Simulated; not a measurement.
The geometry has D6h symmetry (within 0.05 Å) and had no frequency check at the DFT level, so a distortion to lower symmetry isn't ruled out.

circumcircumcoronene C96H24 (charge 0, multiplicity 1)

Method: PBE-D3(BJ)/def2-SVP.

HOMO: -4.59 eV
dipole moment: 0.00 D
LUMO: -3.25 eV
HOMO–LUMO gap: 1.34 eV
vertical ionisation energy (Delta-SCF): 5.62 eV
vertical electron affinity (Delta-SCF): 2.21 eV
total energy: -3666.6916 Ha

Bonds (Å): C1–C2 1.372, C1–C42 1.444, C1–H97 1.101, C2–C3 1.444, C2–H98 1.101, C3–C4 1.401, C3–C44 1.444, C4–C5 1.421, C4–H99 1.102, C5–C6 1.421, C5–C46 1.442, C6–C7 1.401, C6–H100 1.102, C7–C8 1.444, C7–C48 1.444, C8–C9 1.372, C8–H101 1.101, C9–C10 1.444, C9–H102 1.101, C10–C11 1.401, C10–C49 1.444, C11–C12 1.421, C11–H103 1.102, C12–C13 1.421, C12–C51 1.442, C13–C14 1.401, C13–H104 1.102, C14–C15 1.444, C14–C53 1.444, C15–C16 1.372, C15–H105 1.101, C16–C17 1.444, C16–H106 1.101, C17–C18 1.401, C17–C54 1.444, C18–C19 1.421, C18–H107 1.102, C19–C20 1.421, C19–C56 1.442, C20–C21 1.401, C20–H108 1.101, C21–C22 1.444, C21–C58 1.444, C22–C23 1.372, C22–H109 1.101, C23–C24 1.444, C23–H110 1.101, C24–C25 1.401, C24–C59 1.444, C25–C26 1.421, C25–H111 1.102, C26–C27 1.421, C26–C61 1.442, C27–C28 1.401, C27–H112 1.102, C28–C29 1.444, C28–C63 1.444, C29–C30 1.372, C29–H113 1.101, C30–C31 1.444, C30–H114 1.101, C31–C32 1.401, C31–C64 1.444, C32–C33 1.421, C32–H115 1.102, C33–C34 1.421, C33–C66 1.442, C34–C35 1.401, C34–H116 1.102, C35–C36 1.444, C35–C68 1.444, C36–C37 1.372, C36–H117 1.101, C37–C38 1.444, C37–H118 1.101, C38–C39 1.401, C38–C69 1.444, C39–C40 1.421, C39–H119 1.102, C40–C41 1.421, C40–C71 1.442, C41–C42 1.401, C41–H120 1.102, C42–C43 1.444, C43–C44 1.426, C43–C72 1.429, C44–C45 1.429, C45–C46 1.429, C45–C74 1.433, C46–C47 1.429, C47–C48 1.429, C47–C76 1.433, C48–C49 1.426, C49–C50 1.429, C50–C51 1.429, C50–C77 1.433, C51–C52 1.429, C52–C53 1.429, C52–C79 1.433, C53–C54 1.426, C54–C55 1.429, C55–C56 1.429, C55–C80 1.433, C56–C57 1.429, C57–C58 1.429, C57–C82 1.433, C58–C59 1.426, C59–C60 1.429, C60–C61 1.429, C60–C83 1.433, C61–C62 1.429, C62–C63 1.429, C62–C85 1.433, C63–C64 1.426, C64–C65 1.429, C65–C66 1.429, C65–C86 1.433, C66–C67 1.429, C67–C68 1.429, C67–C88 1.433, C68–C69 1.426, C69–C70 1.429, C70–C71 1.429, C70–C89 1.433, C71–C72 1.429, C72–C73 1.433, C73–C74 1.427, C73–C90 1.430, C74–C75 1.430, C75–C76 1.430, C75–C92 1.428, C76–C77 1.427, C77–C78 1.430, C78–C79 1.430, C78–C93 1.428, C79–C80 1.427, C80–C81 1.430, C81–C82 1.430, C81–C94 1.428, C82–C83 1.427, C83–C84 1.430, C84–C85 1.430, C84–C95 1.428, C85–C86 1.427, C86–C87 1.430, C87–C88 1.430, C87–C96 1.428, C88–C89 1.427, C89–C90 1.430, C90–C91 1.428, C91–C92 1.430, C91–C96 1.430, C92–C93 1.430, C93–C94 1.430, C94–C95 1.430, C95–C96 1.430. Bond angles (°): C2–C1–C42 121.6, C2–C1–H97 120.3, C42–C1–H97 118.2, C1–C2–C3 121.6, C1–C2–H98 120.3, C3–C2–H98 118.2, C2–C3–C4 122.4, C2–C3–C44 118.1, C4–C3–C44 119.5, C3–C4–C5 122.1, C3–C4–H99 119.1, C5–C4–H99 118.8, C4–C5–C6 122.5, C4–C5–C46 118.8, C6–C5–C46 118.8, C5–C6–C7 122.1, C5–C6–H100 118.8, C7–C6–H100 119.1, C6–C7–C8 122.4, C6–C7–C48 119.5, C8–C7–C48 118.1, C7–C8–C9 121.6, C7–C8–H101 118.2, C9–C8–H101 120.3, C8–C9–C10 121.6, C8–C9–H102 120.3, C10–C9–H102 118.2, C9–C10–C11 122.4, C9–C10–C49 118.1, C11–C10–C49 119.5, C10–C11–C12 122.1, C10–C11–H103 119.1, C12–C11–H103 118.8, C11–C12–C13 122.5, C11–C12–C51 118.8, C13–C12–C51 118.8, C12–C13–C14 122.1, C12–C13–H104 118.8, C14–C13–H104 119.1, C13–C14–C15 122.4, C13–C14–C53 119.5, C15–C14–C53 118.1, C14–C15–C16 121.6, C14–C15–H105 118.2, C16–C15–H105 120.3, C15–C16–C17 121.6, C15–C16–H106 120.3, C17–C16–H106 118.2, C16–C17–C18 122.4, C16–C17–C54 118.1, C18–C17–C54 119.5, C17–C18–C19 122.1, C17–C18–H107 119.1, C19–C18–H107 118.8, C18–C19–C20 122.5, C18–C19–C56 118.8, C20–C19–C56 118.8, C19–C20–C21 122.1, C19–C20–H108 118.8, C21–C20–H108 119.1, C20–C21–C22 122.4, C20–C21–C58 119.5, C22–C21–C58 118.1, C21–C22–C23 121.6, C21–C22–H109 118.2, C23–C22–H109 120.3, C22–C23–C24 121.6, C22–C23–H110 120.3, C24–C23–H110 118.2, C23–C24–C25 122.4, C23–C24–C59 118.1, C25–C24–C59 119.5, C24–C25–C26 122.1, C24–C25–H111 119.1, C26–C25–H111 118.8, C25–C26–C27 122.5, C25–C26–C61 118.8, C27–C26–C61 118.8, C26–C27–C28 122.1, C26–C27–H112 118.8, C28–C27–H112 119.1, C27–C28–C29 122.4, C27–C28–C63 119.5, C29–C28–C63 118.1, C28–C29–C30 121.6, C28–C29–H113 118.2, C30–C29–H113 120.3, C29–C30–C31 121.6, C29–C30–H114 120.3, C31–C30–H114 118.2, C30–C31–C32 122.4, C30–C31–C64 118.1, C32–C31–C64 119.5, C31–C32–C33 122.1, C31–C32–H115 119.2, C33–C32–H115 118.8, C32–C33–C34 122.5, C32–C33–C66 118.8, C34–C33–C66 118.8, C33–C34–C35 122.1, C33–C34–H116 118.8, C35–C34–H116 119.1, C34–C35–C36 122.4, C34–C35–C68 119.5, C36–C35–C68 118.1, C35–C36–C37 121.6, C35–C36–H117 118.2, C37–C36–H117 120.3, C36–C37–C38 121.6, C36–C37–H118 120.3, C38–C37–H118 118.2, C37–C38–C39 122.4, C37–C38–C69 118.1, C39–C38–C69 119.5, C38–C39–C40 122.1, C38–C39–H119 119.1, C40–C39–H119 118.8, C39–C40–C41 122.5, C39–C40–C71 118.8, C41–C40–C71 118.8, C40–C41–C42 122.1, C40–C41–H120 118.8, C42–C41–H120 119.2, C1–C42–C41 122.4, C1–C42–C43 118.1, C41–C42–C43 119.5, C42–C43–C44 120.3, C42–C43–C72 119.6, C44–C43–C72 120.1, C3–C44–C43 120.3, C3–C44–C45 119.6, C43–C44–C45 120.1, C44–C45–C46 120.2, C44–C45–C74 119.8, C46–C45–C74 119.9, C5–C46–C45 119.9, C5–C46–C47 119.9, C45–C46–C47 120.2, C46–C47–C48 120.2, C46–C47–C76 119.9, C48–C47–C76 119.8, C7–C48–C47 119.6, C7–C48–C49 120.3, C47–C48–C49 120.1, C10–C49–C48 120.3, C10–C49–C50 119.6, C48–C49–C50 120.1, C49–C50–C51 120.2, C49–C50–C77 119.8, C51–C50–C77 119.9, C12–C51–C50 119.9, C12–C51–C52 119.9, C50–C51–C52 120.2, C51–C52–C53 120.2, C51–C52–C79 119.9, C53–C52–C79 119.8, C14–C53–C52 119.6, C14–C53–C54 120.3, C52–C53–C54 120.1, C17–C54–C53 120.3, C17–C54–C55 119.6, C53–C54–C55 120.1, C54–C55–C56 120.2, C54–C55–C80 119.8, C56–C55–C80 119.9, C19–C56–C55 119.9, C19–C56–C57 119.9, C55–C56–C57 120.2, C56–C57–C58 120.2, C56–C57–C82 119.9, C58–C57–C82 119.8, C21–C58–C57 119.6, C21–C58–C59 120.3, C57–C58–C59 120.1, C24–C59–C58 120.3, C24–C59–C60 119.6, C58–C59–C60 120.1, C59–C60–C61 120.2, C59–C60–C83 119.8, C61–C60–C83 119.9, C26–C61–C60 119.9, C26–C61–C62 119.9, C60–C61–C62 120.2, C61–C62–C63 120.2, C61–C62–C85 119.9, C63–C62–C85 119.8, C28–C63–C62 119.6, C28–C63–C64 120.3, C62–C63–C64 120.1, C31–C64–C63 120.3, C31–C64–C65 119.6, C63–C64–C65 120.1, C64–C65–C66 120.2, C64–C65–C86 119.8, C66–C65–C86 119.9, C33–C66–C65 119.9, C33–C66–C67 119.9, C65–C66–C67 120.2, C66–C67–C68 120.2, C66–C67–C88 119.9, C68–C67–C88 119.8, C35–C68–C67 119.5, C35–C68–C69 120.3, C67–C68–C69 120.1, C38–C69–C68 120.3, C38–C69–C70 119.6, C68–C69–C70 120.1, C69–C70–C71 120.2, C69–C70–C89 119.8, C71–C70–C89 119.9, C40–C71–C70 119.9, C40–C71–C72 119.9, C70–C71–C72 120.2, C43–C72–C71 120.2, C43–C72–C73 119.8, C71–C72–C73 119.9, C72–C73–C74 120.0, C72–C73–C90 119.9, C74–C73–C90 120.0, C45–C74–C73 120.0, C45–C74–C75 119.9, C73–C74–C75 120.0, C74–C75–C76 120.1, C74–C75–C92 120.0, C76–C75–C92 120.0, C47–C76–C75 119.9, C47–C76–C77 120.0, C75–C76–C77 120.0, C50–C77–C76 120.0, C50–C77–C78 119.9, C76–C77–C78 120.0, C77–C78–C79 120.1, C77–C78–C93 120.0, C79–C78–C93 120.0, C52–C79–C78 119.9, C52–C79–C80 120.0, C78–C79–C80 120.0, C55–C80–C79 120.0, C55–C80–C81 119.9, C79–C80–C81 120.0, C80–C81–C82 120.1, C80–C81–C94 120.0, C82–C81–C94 120.0, C57–C82–C81 119.9, C57–C82–C83 120.0, C81–C82–C83 120.0, C60–C83–C82 120.0, C60–C83–C84 119.9, C82–C83–C84 120.0, C83–C84–C85 120.1, C83–C84–C95 120.0, C85–C84–C95 120.0, C62–C85–C84 119.9, C62–C85–C86 120.0, C84–C85–C86 120.0, C65–C86–C85 120.0, C65–C86–C87 119.9, C85–C86–C87 120.0, C86–C87–C88 120.1, C86–C87–C96 120.0, C88–C87–C96 120.0, C67–C88–C87 119.9, C67–C88–C89 120.0, C87–C88–C89 120.0, C70–C89–C88 120.0, C70–C89–C90 119.9, C88–C89–C90 120.0, C73–C90–C89 120.1, C73–C90–C91 120.0, C89–C90–C91 120.0, C90–C91–C92 120.0, C90–C91–C96 120.0, C92–C91–C96 120.0, C75–C92–C91 120.0, C75–C92–C93 120.0, C91–C92–C93 120.0, C78–C93–C92 120.0, C78–C93–C94 120.0, C92–C93–C94 120.0, C81–C94–C93 120.0, C81–C94–C95 120.0, C93–C94–C95 120.0, C84–C95–C94 120.0, C84–C95–C96 120.0, C94–C95–C96 120.0, C87–C96–C91 120.0, C87–C96–C95 120.0, C91–C96–C95 120.0.
